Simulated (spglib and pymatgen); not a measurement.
Space group Pm-3m (No. 221); a = b = c = 3.8154 Å, α = β = γ = 90.00°

```tsv
atom	site	symmetry	x	y	z
Na	1a	m-3m	0.0000	0.0000	0.0000
Tc	1b	m-3m	0.5000	0.5000	0.5000
O	3c	4/mm.m	0.0000	0.5000	0.5000
```

Problem. Expand the sites to the full conventional cell.

Solution. 5 atoms, in fractional coordinates:

```json
[
 {"atom": "Na", "x": "0.0000", "y": "0.0000", "z": "0.0000"},
 {"atom": "Tc", "x": "0.5000", "y": "0.5000", "z": "0.5000"},
 {"atom": "O", "x": "0.0000", "y": "0.5000", "z": "0.5000"},
 {"atom": "O", "x": "0.5000", "y": "0.0000", "z": "0.5000"},
 {"atom": "O", "x": "0.5000", "y": "0.5000", "z": "0.0000"}
]
```

The structure is the DFT-relaxed one (GGA, GGA+U or r2SCAN) of Materials Project entry mp-977176. Analysis: spglib and pymatgen, 0.01 Å.
